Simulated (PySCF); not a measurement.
Gas-phase reaction: AlCl2NH2 → AlH + HCl + N + Cl

Method: PySCF energies plus ideal-gas RRHO corrections (1 bar). † marks an energy on the PBE0/def2-TZVP geometry and frequencies; other levels use their own. 6-31G* has spherical d functions here. Open shells (unrestricted): N (multiplicity 4), Cl (multiplicity 2, electronic degeneracy 6); the rest are closed-shell singlets. Spin-orbit splitting is ignored; it lowers the true energy and changes the entropy of Cl. B3LYP is the form with VWN-RPA correlation. AlCl2NH2: computed as isolated molecules; such fragments, hydroxides, amides, oligomers or adducts are transient or little studied in the gas. The harmonic model lacks anharmonicity and excited electronic states, which grow with temperature; levels with a mode under 35 cm⁻¹ are left out.

ΔH° and ΔS° at 298 K: B3LYP/def2-TZVP† 1210 kJ, 373 J/K; HF/6-31G* 856 kJ, 377 J/K; HF/def2-TZVP† 893 kJ, 373 J/K; M06-2X/def2-TZVP† 1253 kJ, 373 J/K.

With the heat capacities included, give log10 K (1 bar) at 800, 1200, 1600, 2000, 2500 K from B3LYP/def2-TZVP†, HF/6-31G*, HF/def2-TZVP†, M06-2X/def2-TZVP†.


| T (K) | B3LYP/def2-TZVP† | HF/6-31G* | HF/def2-TZVP† | M06-2X/def2-TZVP† |
|---|---|---|---|---|
| 800 | -59.4 | -36.1 | -38.7 | -62.2 |
| 1200 | -33.0 | -17.4 | -19.2 | -35.0 |
| 1600 | -19.9 | -8.1 | -9.6 | -21.3 |
| 2000 | -12.1 | -2.6 | -3.8 | -13.2 |
| 2500 | -5.8 | 1.8 | 0.8 | -6.7 |
